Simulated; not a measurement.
Model: beta-cristobalite SiO2(100) with geminal silanols, 2x2 cell, lowest Si atoms H-capped and held; cell 10.3 x 10.3 Å; in-plane lattice constant set by hand; about 5 Å thick over its heavy atoms, 20 atoms held. Method: PBE-D3(BJ) (plane waves to 420 eV, PAW). k mesh 1 x 1 x 1. The slab states were run without spin polarisation. Results hold for this slab, coverage and mesh. No zero-point or entropy terms are included.

Input file (the product of an earlier step (AlCl3, bound to one O-H group, takes the H of a neighbouring group, which it binds too)):

Input for a build of the program from before 0.2:
```yaml
crystal:
  lattice:
    - [10.32375901, 0.0, 0.0]
    - [0.0, 10.32375901, 0.0]
    - [0.0, 0.0, 24.0]
  symmetry: { detect: false }
  atoms:
    - { symbol: Si, position: [0.013689084, 0.034013173, 0.240182157] }
    - { symbol: Si, position: [0.001588778, 0.536797704, 0.240790075] }
    - { symbol: Si, position: [0.511945397, 0.03662037, 0.240543497] }
    - { symbol: Si, position: [0.498576174, 0.541150069, 0.238115793] }
    - { symbol: Si, position: [0.007322639, 0.281966456, 0.164961109] }
    - { symbol: Si, position: [0.006985636, 0.782491498, 0.165006089] }
    - { symbol: Si, position: [0.508225371, 0.281504378, 0.164452143] }
    - { symbol: Si, position: [0.506567237, 0.787167137, 0.164112418] }
    - { symbol: Si, position: [0.250000024, 0.250000024, 0.090708333] }
    - { symbol: Si, position: [0.250000024, 0.750000072, 0.090708333] }
    - { symbol: Si, position: [0.750000072, 0.250000024, 0.090708333] }
    - { symbol: Si, position: [0.750000072, 0.750000072, 0.090708333] }
    - { symbol: O, position: [-0.028381254, -0.088652061, 0.200607338] }
    - { symbol: O, position: [0.053569663, 0.159328221, 0.202205849] }
    - { symbol: O, position: [-0.025503164, 0.409664926, 0.201727843] }
    - { symbol: O, position: [0.055254594, 0.658735453, 0.202609979] }
    - { symbol: O, position: [0.556031367, 0.160750966, 0.202448268] }
    - { symbol: O, position: [0.470968957, -0.08539055, 0.200202915] }
    - { symbol: O, position: [0.476744621, 0.413051596, 0.200545946] }
    - { symbol: O, position: [0.551310301, 0.665128723, 0.203753711] }
    - { symbol: O, position: [0.126232121, 0.318292009, 0.122457917] }
    - { symbol: O, position: [-0.122127996, 0.238965284, 0.130726667] }
    - { symbol: O, position: [-0.121988512, 0.739236551, 0.130664167] }
    - { symbol: O, position: [0.12648203, 0.818193256, 0.122649583] }
    - { symbol: O, position: [0.378034783, 0.240636187, 0.130716667] }
    - { symbol: O, position: [0.626721332, 0.319142475, 0.122492083] }
    - { symbol: O, position: [0.378419333, 0.741053718, 0.130460417] }
    - { symbol: O, position: [0.626953806, 0.819464111, 0.122479167] }
    - { symbol: H, position: [0.215051513, 0.115228377, 0.074753333] }
    - { symbol: H, position: [0.280610967, 0.332590096, 0.041740833] }
    - { symbol: H, position: [0.280011379, 0.832594987, 0.041666667] }
    - { symbol: H, position: [0.215106726, 0.615103471, 0.074927917] }
    - { symbol: H, position: [0.713798142, 0.115694293, 0.0745525] }
    - { symbol: H, position: [0.781475041, 0.332868095, 0.04192875] }
    - { symbol: H, position: [0.781471167, 0.832522339, 0.0418125] }
    - { symbol: H, position: [0.713781675, 0.615585853, 0.074707917] }
    - { symbol: O, position: [0.150265535, 0.000730963, 0.272563768] }
    - { symbol: H, position: [0.145727982, -0.068812429, 0.300337458] }
    - { symbol: O, position: [-0.099916653, 0.067652187, 0.284072666] }
    - { symbol: H, position: [-0.191026251, 0.043617903, 0.277451698] }
    - { symbol: O, position: [0.114797432, 0.505553042, 0.286123638] }
    - { symbol: H, position: [0.13814462, 0.334582961, 0.340605488] }
    - { symbol: O, position: [-0.134045065, 0.585799354, 0.268490644] }
    - { symbol: H, position: [-0.19162251, 0.522375862, 0.285093082] }
    - { symbol: O, position: [0.396867445, 0.074324415, 0.282766517] }
    - { symbol: H, position: [0.304683293, 0.050933649, 0.276331964] }
    - { symbol: O, position: [0.643954733, -0.001980521, 0.275857809] }
    - { symbol: H, position: [0.634428336, 0.0366577, 0.312695309] }
    - { symbol: O, position: [0.589422596, 0.514879288, 0.291891829] }
    - { symbol: H, position: [0.544158616, 0.498935337, 0.327191811] }
    - { symbol: O, position: [0.343957909, 0.583753526, 0.259610479] }
    - { symbol: H, position: [0.280476879, 0.550721914, 0.232511243] }
    - { symbol: Al, position: [0.232277323, 0.586368984, 0.324987837] }
    - { symbol: Cl, position: [0.152418242, 0.763286069, 0.354393524] }
    - { symbol: Cl, position: [0.372065029, 0.529538996, 0.385178632] }
    - { symbol: Cl, position: [0.199606918, 0.257190834, 0.373835335] }
basis:
  ecutwfc: 420
  ecutrho_ratio: 4
  xc_grid: 2
kpoints:
  mp_grid: { grid: [1, 1, 1], shift: [0.0, 0.0, 0.0] }
hamiltonian:
  xc: pbe
  dispersion: d3bj
  pseudopotentials: { kind: paw }
scf:
  n_bands: 129
  occupations: { method: fermi_dirac, width: 0.01 }
  lower_state_search: "off"
output:
  forces: true
efield:
  axis: 3
  dipole_correction: true
  ramp_position: 0.788
  ramp_width: 0.04
relax:
  f_tol: 0.03
  max_steps: 90
  adjacent_minimum: "off"
  escape_saddle: false
  constraints:
    - { sites: [8, 9, 10, 11, 20, 21, 22, 23, 24, 25, 26, 27, 28, 29, 30, 31, 32, 33, 34, 35] }
```

Output, shortened:

```
Relaxation: its limit of steps is 90 (relax.max_steps)
WARN dft: RAYON_NUM_THREADS=8 ignored (pool sized by the plan → 8); use --threads N
Pseudopotential: Si, paw, valence charge 4
Pseudopotential: O, paw, valence charge 6
Pseudopotential: H, paw, valence charge 1
Pseudopotential: Al, paw, valence charge 3
Pseudopotential: Cl, paw, valence charge 7
Basis set: ecut = 420 eV, 49989 PW (Γ), exchange–correlation on 144×144×324 points (8 copies of the dense FFT grid, shifted against one another)
Bands: 129, of which v1, the nominal top of the filled ones, is band 116 counted from 1 (115 counted from 0)
Symmetry: 1 space group operations
k-points: 1
Initial density: superposition of atomic densities (neutral atoms: chi_scale 0, normalization atom), corrected by the library's trained network
Initial wavefunctions: pseudopotential atomic-orbital guess
Eigensolver: davidson (1 slots, one band per worker (no LLC map))
Functional: x = pbe(κ = 0.804, μ = 0.219515), c = pbe(β = 0.066725)
SCF iter   1: F=—  HF=-25321.234841 eV  |F-HF|=—  |Δ(HF+E_count)|=         —  Δρ=1.20e-3  dr2=6.92e-2  ethr=1.77e-3  p=-0.092 e·Å  D=-6.54e-3 V/Å  ΔV_dip=0.16 eV  dr2_dipole=1.60e-2  ⟨swp⟩=10.0  Hψ=751  notcnv=0
SCF iter   2: F=—  HF=-25321.222019 eV  |F-HF|=—  |Δ(HF+E_count)|=   1.28e-2  Δρ=6.48e-4  dr2=8.07e-3  ethr=2.98e-5  p=-0.334 e·Å  D=-2.36e-2 V/Å  ΔV_dip=0.57 eV  dr2_dipole=6.05e-4  ⟨swp⟩=5.0  Hψ=276  notcnv=0  defer=5
SCF iter   3: F=—  HF=-25321.226416 eV  |F-HF|=—  |Δ(HF+E_count)|=   4.40e-3  Δρ=3.17e-4  dr2=1.96e-3  ethr=3.48e-6  p=-0.396 e·Å  D=-2.80e-2 V/Å  ΔV_dip=0.67 eV  dr2_dipole=4.98e-5  ⟨swp⟩=4.0  Hψ=257  notcnv=0  defer=5
SCF iter   4: F=—  HF=-25321.227109 eV  |F-HF|=—  |Δ(HF+E_count)|=   6.94e-4  Δρ=1.32e-4  dr2=3.03e-4  ethr=8.45e-7  p=-0.415 e·Å  D=-2.94e-2 V/Å  ΔV_dip=0.70 eV  dr2_dipole=1.61e-6  ⟨swp⟩=3.0  Hψ=252  notcnv=0  defer=5
SCF iter   5: F=—  HF=-25321.227313 eV  |F-HF|=—  |Δ(HF+E_count)|=   2.04e-4  Δρ=3.26e-5  dr2=2.12e-5  ethr=1.31e-7  p=-0.422 e·Å  D=-2.98e-2 V/Å  ΔV_dip=0.72 eV  dr2_dipole=4.97e-8  ⟨swp⟩=2.0  Hψ=243  notcnv=0  defer=5
SCF 1 converged in 6 iterations: F = -25321.227326 eV  dr2 = 2.53e-6
relax step   1: F+E_penalty+E_count = -25321.22732617 eV  Δ(F+E_penalty+E_count) = +0.000e0 eV  max|allowed force component| = 5.419e-1 eV/Å  Δτ_max = 0.0000 Å  (6 SCF iters, accepted)
Initial density: handed on by an earlier stage of this run
Initial wavefunctions: those handed on with the density
SCF iter   1: F=—  HF=-25321.362524 eV  |F-HF|=—  |Δ(HF+E_count)|=         —  Δρ=2.72e-3  dr2=7.69e-2  ethr=3.15e-5  p=-0.422 e·Å  D=-2.99e-2 V/Å  ΔV_dip=0.72 eV  dr2_dipole=1.45e-4  ⟨swp⟩=3.0  Hψ=634  notcnv=0  defer=5
SCF iter   2: F=—  HF=-25321.354610 eV  |F-HF|=—  |Δ(HF+E_count)|=   7.91e-3  Δρ=1.31e-3  dr2=1.58e-2  ethr=3.15e-5  p=-0.442 e·Å  D=-3.13e-2 V/Å  ΔV_dip=0.75 eV  dr2_dipole=2.15e-5  ⟨swp⟩=3.0  Hψ=225  notcnv=0  defer=5
[...]
relax step   2: F+E_penalty+E_count = -25321.35646419 eV  Δ(F+E_penalty+E_count) = -1.291e-1 eV  max|allowed force component| = 3.464e-1 eV/Å  Δτ_max = 0.1950 Å  (5 SCF iters, accepted)
relax step   3: F+E_penalty+E_count = -25321.44860935 eV  Δ(F+E_penalty+E_count) = -9.215e-2 eV  max|allowed force component| = 5.830e-1 eV/Å  Δτ_max = 0.1936 Å  (6 SCF iters, accepted)
relax step   4: F+E_penalty+E_count = -25321.50132071 eV  Δ(F+E_penalty+E_count) = -5.271e-2 eV  max|allowed force component| = 5.391e-1 eV/Å  Δτ_max = 0.1952 Å  (5 SCF iters, accepted)
relax step   5: F+E_penalty+E_count = -25321.58669815 eV  Δ(F+E_penalty+E_count) = -8.538e-2 eV  max|allowed force component| = 4.093e-1 eV/Å  Δτ_max = 0.2000 Å  (5 SCF iters, accepted)
relax step   6: F+E_penalty+E_count = -25321.64609100 eV  Δ(F+E_penalty+E_count) = -5.939e-2 eV  max|allowed force component| = 2.201e-1 eV/Å  Δτ_max = 0.1930 Å  (5 SCF iters, accepted)
relax step   7: F+E_penalty+E_count = -25321.70510406 eV  Δ(F+E_penalty+E_count) = -5.901e-2 eV  max|allowed force component| = 2.662e-1 eV/Å  Δτ_max = 0.2000 Å  (6 SCF iters, accepted)
relax step   8: F+E_penalty+E_count = -25321.74708531 eV  Δ(F+E_penalty+E_count) = -4.198e-2 eV  max|allowed force component| = 3.905e-1 eV/Å  Δτ_max = 0.1967 Å  (5 SCF iters, accepted)
relax step   9: F+E_penalty+E_count = -25321.77916147 eV  Δ(F+E_penalty+E_count) = -3.208e-2 eV  max|allowed force component| = 4.123e-1 eV/Å  Δτ_max = 0.1929 Å  (5 SCF iters, accepted)
relax step  10: F+E_penalty+E_count = -25321.80278752 eV  Δ(F+E_penalty+E_count) = -2.363e-2 eV  max|allowed force component| = 3.856e-1 eV/Å  Δτ_max = 0.1947 Å  (5 SCF iters, accepted)
relax step  11: F+E_penalty+E_count = -25321.82332552 eV  Δ(F+E_penalty+E_count) = -2.054e-2 eV  max|allowed force component| = 2.241e-1 eV/Å  Δτ_max = 0.1963 Å  (5 SCF iters, accepted)
relax step  12: F+E_penalty+E_count = -25321.83915999 eV  Δ(F+E_penalty+E_count) = -1.583e-2 eV  max|allowed force component| = 1.943e-1 eV/Å  Δτ_max = 0.1969 Å  (5 SCF iters, accepted)
relax step  13: F+E_penalty+E_count = -25321.85188284 eV  Δ(F+E_penalty+E_count) = -1.272e-2 eV  max|allowed force component| = 1.785e-1 eV/Å  Δτ_max = 0.1938 Å  (5 SCF iters, accepted)
relax step  14: F+E_penalty+E_count = -25321.86216341 eV  Δ(F+E_penalty+E_count) = -1.028e-2 eV  max|allowed force component| = 1.896e-1 eV/Å  Δτ_max = 0.1922 Å  (5 SCF iters, accepted)
relax step  15: F+E_penalty+E_count = -25321.87175087 eV  Δ(F+E_penalty+E_count) = -9.587e-3 eV  max|allowed force component| = 2.232e-1 eV/Å  Δτ_max = 0.1950 Å  (5 SCF iters, accepted)
relax step  16: F+E_penalty+E_count = -25321.87944027 eV  Δ(F+E_penalty+E_count) = -7.689e-3 eV  max|allowed force component| = 2.623e-1 eV/Å  Δτ_max = 0.1930 Å  (4 SCF iters, accepted)
relax step  17: F+E_penalty+E_count = -25321.89011710 eV  Δ(F+E_penalty+E_count) = -1.068e-2 eV  max|allowed force component| = 2.333e-1 eV/Å  Δτ_max = 0.1950 Å  (4 SCF iters, accepted)
relax step  18: F+E_penalty+E_count = -25321.90098459 eV  Δ(F+E_penalty+E_count) = -1.087e-2 eV  max|allowed force component| = 1.167e-1 eV/Å  Δτ_max = 0.1940 Å  (5 SCF iters, accepted)
relax step  19: F+E_penalty+E_count = -25321.91292464 eV  Δ(F+E_penalty+E_count) = -1.194e-2 eV  max|allowed force component| = 8.055e-2 eV/Å  Δτ_max = 0.1978 Å  (5 SCF iters, accepted)
relax step  20: F+E_penalty+E_count = -25321.92361150 eV  Δ(F+E_penalty+E_count) = -1.069e-2 eV  max|allowed force component| = 1.090e-1 eV/Å  Δτ_max = 0.1920 Å  (6 SCF iters, accepted)
relax step  21: F+E_penalty+E_count = -25321.93217093 eV  Δ(F+E_penalty+E_count) = -8.559e-3 eV  max|allowed force component| = 1.190e-1 eV/Å  Δτ_max = 0.1918 Å  (5 SCF iters, accepted)
relax step  22: F+E_penalty+E_count = -25321.93721014 eV  Δ(F+E_penalty+E_count) = -5.039e-3 eV  max|allowed force component| = 2.874e-1 eV/Å  Δτ_max = 0.1934 Å  (5 SCF iters, accepted)
relax step  23: F+E_penalty+E_count = -25321.87977681 eV  Δ(F+E_penalty+E_count) = +5.743e-2 eV  max|allowed force component| = 5.126e-1 eV/Å  Δτ_max = 0.2000 Å  (6 SCF iters, rejected (line sea
relax step  24: F+E_penalty+E_count = -25321.94423555 eV  Δ(F+E_penalty+E_count) = -7.025e-3 eV  max|allowed force component| = 4.599e-2 eV/Å  Δτ_max = 0.0976 Å  (9 SCF iters, accepted)
relax step  25: F+E_penalty+E_count = -25321.94417605 eV  Δ(F+E_penalty+E_count) = +5.950e-5 eV  max|allowed force component| = 6.187e-2 eV/Å  Δτ_max = 0.0846 Å  (7 SCF iters, rejected (line search))
relax step  26: F+E_penalty+E_count = -25321.94450657 eV  Δ(F+E_penalty+E_count) = -2.710e-4 eV  max|allowed force component| = 1.476e-1 eV/Å  Δτ_max = 0.0423 Å  (7 SCF iters, accepted)
relax step  27: F+E_penalty+E_count = -25321.94591281 eV  Δ(F+E_penalty+E_count) = -1.406e-3 eV  max|allowed force component| = 2.997e-2 eV/Å  Δτ_max = 0.0338 Å  (5 SCF iters, accepted)
relax step  28: F+E_penalty+E_count = -25321.94591299 eV  Δ(F+E_penalty+E_count) = -1.782e-7 eV  max|allowed force component| = 3.008e-2 eV/Å  Δτ_max = 0.0000 Å  (3 SCF iters, accepted)
relax step  29: F+E_penalty+E_count = -25321.94607919 eV  Δ(F+E_penalty+E_count) = -1.662e-4 eV  max|allowed force component| = 1.327e-2 eV/Å  Δτ_max = 0.0073 Å  (5 SCF iters, accepted)
[...]
  atom  51  O      0.00490601     0.00112584    -0.00638321
  atom  52  H     -0.00214299    -0.00107797     0.00185396
  atom  53  Al    -0.00061316    -0.00254503     0.00250436
  atom  54  Cl     0.00169464    -0.00170777     0.00177791
  atom  55  Cl    -0.00231190    -0.00215919     0.00276334
  atom  56  Cl    -0.00065028     0.00010616    -0.00032389
  max |Σ_I F_I| component: 2.36e-4 eV/Å
--- Relaxed structure (29 steps of the walk, 27 accepted, 0 SCFs on fresh bases) ---
  atoms:
    - { symbol: Si, position: [0.014181, 0.032792, 0.240294] }
    - { symbol: Si, position: [-0.017288, 0.541104, 0.237986] }
[... 40 such lines left out]
    - { symbol: O, position: [-0.161445, 0.594980, 0.252565] }
    - { symbol: H, position: [-0.212309, 0.550454, 0.280871] }
    - { symbol: O, position: [0.395693, 0.073595, 0.283550] }
    - { symbol: H, position: [0.304047, 0.049501, 0.276903] }
    - { symbol: O, position: [0.642576, 0.000385, 0.275900] }
    - { symbol: H, position: [0.626495, -0.042113, 0.311240] }
    - { symbol: O, position: [0.555744, 0.529838, 0.295430] }
    - { symbol: H, position: [0.515298, 0.474625, 0.323658] }
    - { symbol: O, position: [0.321497, 0.581142, 0.251085] }
    - { symbol: H, position: [0.268043, 0.612094, 0.219974] }
    - { symbol: Al, position: [0.220980, 0.562923, 0.317176] }
    - { symbol: Cl, position: [0.220506, 0.751702, 0.353335] }
    - { symbol: Cl, position: [0.320086, 0.418319, 0.363693] }
    - { symbol: Cl, position: [-0.153525, 0.384626, 0.362654] }
```

Here AlCl3 is the monomer. The cristobalite slab is an idealised model of a hydroxylated silica surface, not a relaxed bulk phase.
